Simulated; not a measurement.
# Structural relaxation of random alloy of the zinc-blende GaP-InP line, x = 0.625 (64 atoms), part 3 of 3

Aim: bring random alloy of the zinc-blende GaP-InP line, x = 0.625 (64 atoms) to a nearby minimum of the energy and see what moves.

Kohn-Sham DFT, PBE, PAW (set soft_2), plane waves.

The cell: 12 Ga, 32 P and 20 In. The host structure and its lattice constant were typed by rule, without a check against the phase diagram. Only the Γ point is sampled in the main run, in a cell whose shortest periodic width is 12 Å.

So far. Step 3 (Cell and atoms relaxed): The relaxation changed the energy by -45.2 meV/atom, and atoms moved by 0.12 Å r.m.s., 0.21 Å at most. Step 6 (K-mesh 2×2×2): Forces differ from those of the single point at the relaxed geometry by 8.9 meV/Å r.m.s.; the energy by -64 meV/atom, the pressure by -0.14 GPa and the gap by +0.014 eV. It took 4.5 min and 8 cycles; the reference's time can't be set against it, since the two runs asked for unlike analyses.

## 7. Functional HSE06

HSE06 mixes in a quarter of exact exchange at short range, which counters self-interaction, at a higher cost.

This step: Kohn-Sham DFT, HSE06, PAW (set soft_2), plane waves.

input.yaml

```yaml
crystal:
  lattice:
    - [11.58359, 0.00053, 0.00039]
    - [0.00053, 11.58969, 0.0009]
    - [0.00039, 0.0009, 11.58377]
  atoms:
    [... the 64 atom lines of step 5 ...]
kpoints:
  mp_grid: { grid: [1, 1, 1] }
hamiltonian:
  xc: hse06
scf:
  occupations: { method: fermi_dirac, width: 0.025 }
output:
  forces: true
  stress: true
  populations: true
  dos:
    method: { smearing: { sigma: 0.08 } }
    de: 0.05
    projected: { site_lists: { Ga: [Ga], In: [In], P: [P] } }
  eigenvalues: true
```

The run is started by

```
$ dft run input.yaml --threads 4 --pin off --max-ram 8192MiB --backend cpu --events-out ev --progress --plain --runs-dir out
```

Numbers of over 12 decimals in the logs are rounded to 6 here.

The log of the run:

```text
Warning: output.stress: scf.convergence.dr2_threshold = 1e-7 eV (the SCF's general default) is looser than the 1.6e-9 eV advised for a printed stress (1e-10 eV for each atom of the cell: 64, of which 16 are counted). What an SCF threshold leaves in a stress goes as its square root, and in the free energy as the threshold itself, and one threshold admits the most on a small cell: [...]
Warning: output.stress: scf.exx.energy_threshold = 1e-6 eV is looser than the 1.6e-7 eV advised for a stress under a hybrid functional (1e-8 eV for each atom of the cell: 64, of which 16 are counted). Every SCF of the exchange loop can meet its threshold on dr2 while the loop round them stops early: [...]
exact exchange: scf.exx.singularity resolves to wigner_seitz, which cuts the screened interaction at the faces of the exchange supercell's Wigner-Seitz cell, so that each pair interacts once, at the shortest of its separations (the periodic images that this leaves out come, [...]
[...]
Crystal: 64 atoms, lattice volume = 1555.124 Å³
Basis set: ecut = 420 eV, 30551 PW (Γ), exchange–correlation on 160×160×160 points (8 copies of the dense FFT grid, shifted against one another)
Bands: 352, of which v1, the nominal top of the filled ones, is band 288 counted from 1 (287 counted from 0)
Symmetry: 1 space group operations
[...]
k-points: 1
[...]
SCF iter   1: F=—  HF=-181549.406162 eV  |F-HF|=—  |Δ(HF+E_count)|=         —  Δρ=1.47e-3  dr2=2.92e-2  ethr=1.77e-3  ⟨swp⟩=19.0  Hψ=1708  notcnv=0
[...]
SCF iter   6: F=—  HF=-181549.414156 eV  |F-HF|=—  |Δ(HF+E_count)|=   8.30e-5  Δρ=3.32e-5  dr2=7.15e-5  ethr=4.19e-8  ⟨swp⟩=6.0  Hψ=887  notcnv=0  defer=6
SCF iter   7: F=-181549.414146 eV  HF=-181549.414156 eV  |F-HF|=9.54e-6  |Δ(HF+E_count)|=   2.42e-7  Δρ=1.59e-5  dr2=1.43e-5  ethr=1.24e-8  ⟨swp⟩=5.0  Hψ=710  notcnv=0  defer=6
SCF 1 stopped early in 7 iterations: F = -181549.414146 eV  dr2 = 1.43e-5
[...]
Exchange kernel: α = 0.2500, screened, ω = 0.2079 Å⁻¹, Wigner–Seitz truncation, v(0) = 967.5738 eV·Å³, q-mesh 1×1×1, nearest image of the exchange supercell L = 11.58 Å, pair-density grid 54×54×54, without the augmentation charges, whose exchange is taken in its separable form (sized by the pseudopotential files, [...]
Frozen-core exchange: fock
SCF iter   1: F=—  HF=-181652.451676 eV  |F-HF|=—  |Δ(HF+E_count)|=         —  Δρ=8.41e-3  dr2=4.97e-1  ethr=2.49e-8  ⟨swp⟩=20.0  Hψ=2748  notcnv=5
[...]
SCF iter   7: F=—  HF=-181652.451449 eV  |F-HF|=—  |Δ(HF+E_count)|=   4.50e-3  Δρ=1.51e-4  dr2=1.95e-4  ethr=1.29e-8  ⟨swp⟩=6.0  Hψ=1426  notcnv=0  defer=3
SCF iter   8: F=-181652.451337 eV  HF=-181652.451343 eV  |F-HF|=6.38e-6  |Δ(HF+E_count)|=   1.06e-4  Δρ=2.17e-5  dr2=1.34e-5  ethr=1.29e-8  ⟨swp⟩=4.0  Hψ=882  notcnv=0
SCF 2 stopped early in 8 iterations: F = -181652.451337 eV  dr2 = 1.34e-5
  Residual-converged pass: ⟨swp⟩=5.0  Hψ=1010  notcnv=0  max |occ|·‖R‖ = 5.9e-6 eV (tolerance 6.7e-6 eV)  dr2=1.41e-5  dr2_onsite=1.47e-7  max |Δocc| = 1.5e-18
[...]
hybrid outer 1: dexx = +2.373e-1 eV, tail = 4.08e-4 eV
[...]
Frozen-core exchange: fock
SCF iter   1: F=—  HF=-181652.445478 eV  |F-HF|=—  |Δ(HF+E_count)|=         —  Δρ=4.68e-5  dr2=4.33e-5  ethr=3.54e-7  ⟨swp⟩=20.0  Hψ=996  notcnv=0
[...]
SCF iter   3: F=—  HF=-181652.445474 eV  |F-HF|=—  |Δ(HF+E_count)|=   2.94e-6  Δρ=7.42e-6  dr2=2.28e-6  ethr=1.08e-10  ⟨swp⟩=5.0  Hψ=1667  notcnv=0
eigensolver tolerance schedule: the retry pair's looser diagonalisation over-reported the residual by 0.11 of it (diagonalisation noise at 0.12 of the residual, at the tolerance the schedule requests for it); recorded, not acted on — ethr = c·dr2/N_el stays at c = 1.0e-1
SCF iter   4: F=—  HF=-181652.445487 eV  |F-HF|=—  |Δ(HF+E_count)|=   1.35e-5  Δρ=7.88e-6  dr2=1.43e-6  ethr=9.72e-11  ⟨swp⟩=6.0  Hψ=1412  notcnv=0  defer=8
[...]
SCF iter   8: F=-181652.445487 eV  HF=-181652.445487 eV  |F-HF|=5.18e-9  |Δ(HF+E_count)|=   1.48e-8  Δρ=2.89e-7  dr2=9.08e-9  ethr=2.68e-12  ⟨swp⟩=5.0  Hψ=825  notcnv=0  defer=6
SCF 3 converged in 8 iterations: F = -181652.445487 eV  dr2 = 9.08e-9
[...]
hybrid outer 2: dexx = +1.424e-5 eV, tail = 1.57e-7 eV, Δε = 3.56e-3 eV (about 8.57e-5 eV left of the loop's levels), ΔF = 3.84e-3 eV/Å (tail 4.16e-4)
[...]
Frozen-core exchange: fock
SCF iter   1: F=—  HF=-181652.445485 eV  |F-HF|=—  |Δ(HF+E_count)|=         —  Δρ=7.96e-7  dr2=1.71e-8  ethr=1.36e-10  ⟨swp⟩=20.0  Hψ=1238  notcnv=6
[...]
SCF iter   2: F=-181652.445485 eV  HF=-181652.445485 eV  |F-HF|=6.20e-9  |Δ(HF+E_count)|=   1.11e-9  Δρ=3.32e-7  dr2=8.21e-9  ethr=2.77e-12 (applied; sched 2.37e-12)  ⟨swp⟩=4.0  Hψ=1019  notcnv=0
SCF 4 converged in 2 iterations: F = -181652.445485 eV  dr2 = 8.21e-9
[...]
hybrid SCF converged: 3 outer / 18 inner (+7 warm-up), last move |dexx| = 5.87e-9 eV, tail = 1.73e-8 eV
Stability not checked: this state was not tested for a lower state beside it, because the functional holds exact exchange (a hybrid, or Hartree-Fock), whose exchange loop this test does not read (fock_operator; see scf.lower_state_search)
Free energy (F): -181652.445485 eV
Frozen-core exchange: fock
[...]
Internal energy: -181652.445485 eV  (E = F + TS)
E sigma→0 (E₀):  -181652.445485 eV
Fermi energy:    6.901300 eV
[...]
Σ components = -181652.445485   (vs F -181652.445485, Δ=0.00e0)
--- Forces (eV/Å), atoms counted from 1 ---
  atom   1  Ga     0.01534208    -0.00930658    -0.00552128
  atom   2  P      0.02600776     0.03875219     0.02330623
  atom   3  In     0.00029918    -0.00006859     0.01319301
  atom   4  P     -0.00622010     0.00732931     0.00410513
[...]
atom  64  P      0.03512473    -0.03735739    -0.02380685
  max |Σ_I F_I| component: 7.42e-5 eV/Å
--- Stress (GPa, compression-positive) ---
       -1.878033       0.006228      -0.010239
        0.006228      -1.881109       0.001739
       -0.010239       0.001739      -1.879091
  P = ⅓ Tr σ = -1.8794 GPa (-18.794 kbar)
--- Band table (eV) ---
[...]
--- Löwdin populations: 64 sites ---
  site symbol       q [e]
     0     Ga     12.8750
     1      P      5.2610
     2     In     12.6399
[...]
63      P      5.2570
  spilling = 0.002501 (of n_electrons = 576.000000)
```

Elapsed: 8.7 min, on 4 threads of Arm Neoverse V1, shared host; peak memory 4.5 GiB; 34 min of CPU time.

The program notes that the exchange threshold is loose for the stress and the SCF threshold is loose for the stress.

Geometry and reference: those of the single point at the relaxed geometry.

Forces differ from those of the single point at the relaxed geometry by 23 meV/Å r.m.s.; the pressure by -1.9 GPa and the gap by +0.85 eV. It took 8.7 min and 25 cycles; the reference's time can't be set against it, since the two runs asked for unlike analyses.

Read from the output:

```
free energy                                      : -181652.4455 eV
free energy per atom                             : -2838.3195 eV/atom
SCF cycles                                       : 25
pressure                                         : -1.879 GPa
r.m.s. force component                           : 0.02298 eV/Å
longest force                                    : 0.07701 eV/Å
Fermi energy                                     : 6.901 eV
gap (highest filled to lowest empty level) : 1.509 eV
spilling of the projection                       : 0.002501
```

Length of the force by element:

```csv
element,coordination,atoms,mean length of the force (eV/Å),spread,least,most
Ga,all,12,0.0151,0.0046,0.0031,0.0199
In,all,20,0.0162,0.0053,0.0094,0.0267
P,all,32,0.0499,0.0201,0.0084,0.077
```

Löwdin charges by element (they lack the spilled electrons, 0.023 e an atom on average):

```csv
element,coordination,atoms,mean charge (e),spread,least,most
Ga,all,12,0.134,0.0065,0.124,0.144
In,all,20,0.362,0.0053,0.348,0.371
P,all,32,-0.232,0.0595,-0.324,-0.0903
```

Charge against the make-up of the first shell:

```csv
Ga neighbours of P,atoms,mean charge (e)
0,5,-0.324
1,12,-0.26
2,10,-0.202
3,4,-0.142
4,1,-0.09
```

States in the cell by windows of 1 eV, zero at the Fermi level; the larger projections on atomic orbitals stand beside the total:

```csv
from (eV),to (eV),total,P p,In p,Ga p,In s,Ga s,P s
-14,-13,2.0,0.0,0.0,0.0,0.4,0.4,1.1
-13,-12,13.7,0.5,1.8,1.2,1.2,1.7,6.9
-12,-11,32.1,0.8,4.4,3.2,2.9,1.6,18.2
-11,-10,16.2,0.0,2.9,1.8,0.0,0.0,10.8
-10,-8,0.0,0.0,0.0,0.0,0.0,0.0,0.0
-8,-7,16.7,7.7,0.8,0.6,2.3,4.8,0.3
-7,-6,21.2,10.0,0.9,0.7,6.0,2.2,1.3
-6,-5,12.1,5.6,0.7,0.5,3.4,0.5,1.2
-5,-4,25.8,14.7,2.0,3.3,2.3,1.1,2.1
-4,-3,46.2,28.9,10.0,5.2,1.0,0.2,0.3
-3,-2,27.8,20.4,3.8,3.2,0.0,0.0,0.0
-2,-1,36.2,28.2,5.5,2.0,0.0,0.0,0.0
-1,0,6.0,5.3,0.4,0.1,0.0,0.0,0.0
0,1,2.0,0.0,0.0,0.0,0.6,0.5,0.8
1,2,16.3,1.6,3.5,2.3,2.4,1.5,3.6
2,3,26.4,5.6,5.9,3.3,4.6,2.1,2.2
3,4,25.8,6.1,5.0,2.4,4.0,1.7,3.6
4,5,45.1,13.0,13.2,6.2,3.1,1.8,0.2
```

Between -18 and -14 eV lie 320 more states.

The levels nearest the highest filled one (over half full), pooled over k-points and spins:

```csv
level less the highest filled one (eV),occupation
-0.880,2
-0.871,2
-0.853,2
-0.0116,2
-0.0097,2
0,2
1.51,0
2.08,0
2.14,0
2.16,0
2.19,0
2.38,0
```

## 8. Functional r2SCAN (500 eV)

The meta-GGA r2SCAN uses the kinetic energy density as well as the density and its gradient. Besides, the cutoff goes from 420 to 500 eV.

This step: Kohn-Sham DFT, r2SCAN, PAW (set soft_2), plane waves.

input.yaml: that of step 7 with these lines changed.

```diff
@@ -10,3 +10,3 @@
 hamiltonian:
-  xc: hse06
+  xc: r2scan
 scf:
```

The log of the run:

```text
[...]
Crystal: 64 atoms, lattice volume = 1555.124 Å³
Basis set: ecut = 500 eV, 39607 PW (Γ), exchange–correlation on 360×360×360 points (64 copies of the dense FFT grid, shifted against one another)
Bands: 352, of which v1, the nominal top of the filled ones, is band 288 counted from 1 (287 counted from 0)
Symmetry: 1 space group operations
[...]
k-points: 1
[...]
SCF iter   1: F=—  HF=-182034.720007 eV  |F-HF|=—  |Δ(HF+E_count)|=         —  Δρ=7.73e-3  dr2=4.64e-1  dr2_τ=2.98e-1  ethr=1.77e-3  ⟨swp⟩=8.0  Hψ=1582  notcnv=0  defer=5
[...]
SCF iter   8: F=—  HF=-182035.046251 eV  |F-HF|=—  |Δ(HF+E_count)|=   5.56e-7  Δρ=3.50e-6  dr2=2.12e-7  dr2_τ=2.86e-9  ethr=1.74e-11  ⟨swp⟩=17.0  Hψ=2392  notcnv=0
SCF iter   9: F=-182035.046251 eV  HF=-182035.046251 eV  |F-HF|=1.66e-8  |Δ(HF+E_count)|=   1.06e-7  Δρ=1.26e-6  dr2=2.94e-8  dr2_τ=3.76e-10  ethr=1.74e-11  ⟨swp⟩=4.0  Hψ=1216  notcnv=0
SCF 1 converged in 9 iterations: F = -182035.046251 eV  dr2 = 2.94e-8
[...]
SCF converged after 9 iterations
Free energy (F): -182035.046251 eV
[...]
Internal energy: -182035.046251 eV  (E = F + TS)
E sigma→0 (E₀):  -182035.046251 eV
Fermi energy:    6.947318 eV
[...]
Σ components = -182035.046251   (vs F -182035.046251, Δ=0.00e0)
--- Forces (eV/Å), atoms counted from 1 ---
  atom   1  Ga     0.02819548    -0.01609005    -0.01154439
  atom   2  P     -0.02036428    -0.00812309    -0.01771032
  atom   3  In     0.00108379     0.00349595     0.00846805
  atom   4  P     -0.00192923     0.00090142     0.00402467
[...]
atom  64  P     -0.01007252     0.00745426     0.01934607
  max |Σ_I F_I| component: 1.29e-5 eV/Å
--- Stress (GPa, compression-positive) ---
       -1.907832       0.006182      -0.007033
        0.006182      -1.906119       0.001451
       -0.007033       0.001451      -1.909569
  P = ⅓ Tr σ = -1.9078 GPa (-19.078 kbar)
--- Band table (eV) ---
[...]
--- Löwdin populations: 64 sites ---
  site symbol       q [e]
     0     Ga     12.8966
     1      P      5.2511
     2     In     12.6435
[...]
63      P      5.2470
  spilling = 0.002588 (of n_electrons = 576.000000)
```

It took 71 s on 4 threads; peak memory 4.2 GiB; 4.6 min of CPU time.

Geometry and reference: those of the single point at the relaxed geometry.

Forces differ from those of the single point at the relaxed geometry by 12 meV/Å r.m.s.; the pressure by -1.9 GPa and the gap by +0.43 eV. It took 71 s and 9 cycles; the reference's time can't be set against it, since the two runs asked for unlike analyses.

## 9. Functional PBEsol

PBEsol restores the gradient expansion of exchange for slowly varying densities and usually gives shorter bonds in solids than PBE.

This step: Kohn-Sham DFT, PBEsol, PAW (set soft_2), plane waves.

input.yaml: that of step 8 with these lines changed.

```diff
@@ -10,3 +10,3 @@
 hamiltonian:
-  xc: r2scan
+  xc: pbesol
 scf:
```

The log of the run:

```text
[...]
Crystal: 64 atoms, lattice volume = 1555.124 Å³
Basis set: ecut = 420 eV, 30551 PW (Γ), exchange–correlation on 160×160×160 points (8 copies of the dense FFT grid, shifted against one another)
Bands: 352, of which v1, the nominal top of the filled ones, is band 288 counted from 1 (287 counted from 0)
Symmetry: 1 space group operations
[...]
k-points: 1
[...]
SCF iter   1: F=—  HF=-179119.933871 eV  |F-HF|=—  |Δ(HF+E_count)|=         —  Δρ=3.33e-3  dr2=2.39e-1  ethr=1.77e-3  ⟨swp⟩=8.0  Hψ=1567  notcnv=0  defer=21
[...]
SCF iter   7: F=—  HF=-179119.808141 eV  |F-HF|=—  |Δ(HF+E_count)|=   9.53e-6  Δρ=6.32e-6  dr2=7.88e-7  ethr=1.12e-9  ⟨swp⟩=2.0  Hψ=586  notcnv=0  defer=59
SCF iter   8: F=-179119.808141 eV  HF=-179119.808141 eV  |F-HF|=4.69e-9  |Δ(HF+E_count)|=   4.98e-7  Δρ=1.82e-6  dr2=8.19e-8  ethr=1.74e-11  ⟨swp⟩=21.0  Hψ=2320  notcnv=0
SCF 1 converged in 8 iterations: F = -179119.808141 eV  dr2 = 8.19e-8
[...]
SCF converged after 8 iterations
Free energy (F): -179119.808141 eV
[...]
Internal energy: -179119.808119 eV  (E = F + TS)
E sigma→0 (E₀):  -179119.808130 eV
Entropy (-TS):   -0.000023 eV (-0.000 meV/atom)
Fermi energy:    6.775524 eV
[...]
Σ components = -179119.808141   (vs F -179119.808141, Δ=0.00e0)
--- Forces (eV/Å), atoms counted from 1 ---
  atom   1  Ga     0.01296086    -0.00634339    -0.00224539
  atom   2  P      0.00634933     0.00904985    -0.00352859
  atom   3  In     0.00028326     0.00051621     0.00974903
  atom   4  P     -0.00380237     0.00163804     0.00144263
[...]
atom  64  P      0.01044397    -0.00527009    -0.00225308
  max |Σ_I F_I| component: 5.24e-6 eV/Å
--- Stress (GPa, compression-positive) ---
       -2.632031       0.002710       0.002395
        0.002710      -2.634894      -0.000413
        0.002395      -0.000413      -2.633589
  P = ⅓ Tr σ = -2.6335 GPa (-26.335 kbar)
--- Band table (eV) ---
[...]
--- Löwdin populations: 64 sites ---
  site symbol       q [e]
     0     Ga     12.9471
     1      P      5.1890
     2     In     12.7147
[...]
63      P      5.1847
  spilling = 0.002352 (of n_electrons = 576.000000)
```

It took 25 s on 4 threads; peak memory 1.9 GiB; 95 s of CPU time.

Geometry and reference: those of the single point at the relaxed geometry.

Forces differ from those of the single point at the relaxed geometry by 6.7 meV/Å r.m.s.; the pressure by -2.6 GPa and the gap by -0.088 eV.

## 10. All settings compared

Each row is set against the single point at the relaxed geometry (Kohn-Sham DFT, PBE, PAW (set soft_2), plane waves; r.m.s. force component 0.00125 eV/Å). Energies are set beside the reference only for runs with its functional, potentials and electron count. Times are for 4 threads of Arm Neoverse V1, shared host. The reference's time includes grids, which some other runs skip.

```csv
run,"Δ force, r.m.s. (meV/Å)",Δ energy (meV/atom),Δ pressure (GPa),Δ gap (eV),cycles,time,host memory (GiB)
reference,-,-,-,-,8,29 s,1.9
k-mesh 2×2×2,8.91,-63.6,-0.139,0.0144,8,4.5 min,6.4
functional HSE06,22.9,-,-1.88,0.855,25,8.7 min,4.5
functional r2SCAN (500 eV),12.1,-,-1.91,0.434,9,71 s,4.2
functional PBEsol,6.74,-,-2.63,-0.0876,8,25 s,1.9
```

## 11. Outcome

| Property | Result |
| --- | --- |
| energy change in the relaxation | -45.2 meV/atom |
| r.m.s. displacement | 0.116 Å |
| largest displacement | 0.211 Å |
| free energy per atom | -2836.7100 eV/atom |
| density | 4.404 g/cm³ |
| pressure | -0.00123 GPa |
| r.m.s. force component | 0.00125 eV/Å |
| gap (highest filled to lowest empty level) | 0.6544 eV |
| wall time of the 7 DFT runs | 17 min |

Relaxation lowers the energy by 45.2 meV/atom and moves atoms by 0.12 Å r.m.s.; the r.m.s. force component goes from 0.52 to 0.0013 eV/Å. Displacements are taken in the final cell, so they leave out its strain. By the final cutoffs no bond was broken or made. The cell grew by 0.1 % in volume. From the first step to the last the energy fell by 2.893 eV, across changes of basis, and the largest move was 0.21 Å (P24). The P-Ga bonds change most in mean length: from 2.506 Å (spread 0.026) to 2.420 Å (spread 0.024). Counting bonds as in the table, all Ga atoms have 4, all In atoms have 4 and all P atoms have 4 bonded neighbours. Between filled and empty levels lie 0.654 eV (at Γ alone); a semilocal functional tends to put such gaps too low.

Among the changes of functional, dispersion, potentials or spin set against this reference, functional HSE06 moves the forces most, by 23 meV/Å r.m.s. The gap changes by +0.85 eV with HSE06.

[Logs are printed without paths, hosts, clocks, repeated set-up lines and the standing remarks that a program may print on its own settings, such as how far it seeks lower states.]

[Hosts, paths, dates, database ids (printed as entryN), source tags and the programs' standing remarks are cut or masked in the printed files.]
